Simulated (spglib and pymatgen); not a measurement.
Space group Cmcm (No. 63); a = 4.214 Å, b = 16.779 Å, c = 4.200 Å, α = 90.00°, β = 90.00°, γ = 90.00°

```tsv
atom	site	symmetry	x	y	z
Ce	4c	m2m	0.0000	0.1063	0.2500
Si	4c	m2m	0.0000	0.4631	0.2500
Si	4c	m2m	0.0000	0.2501	0.7500
Ir	4c	m2m	0.0000	0.3224	0.2500
```

Expand the sites to the full conventional cell.

16 atoms, in fractional coordinates:

```tsv
atom	x	y	z
Ce	0.0000	0.1063	0.2500
Ce	0.0000	0.8937	0.7500
Ce	0.5000	0.3937	0.7500
Ce	0.5000	0.6063	0.2500
Si	0.0000	0.4631	0.2500
Si	0.0000	0.5369	0.7500
Si	0.5000	0.0369	0.7500
Si	0.5000	0.9631	0.2500
Si	0.0000	0.2500	0.7500
Si	0.0000	0.7500	0.2500
Si	0.5000	0.2500	0.2500
Si	0.5000	0.7500	0.7500
Ir	0.0000	0.3224	0.2500
Ir	0.0000	0.6776	0.7500
Ir	0.5000	0.1776	0.7500
Ir	0.5000	0.8224	0.2500
```

Structure: Materials Project mp-1079402, relaxed with DFT. (spglib and pymatgen; tolerance 0.01 Å.)
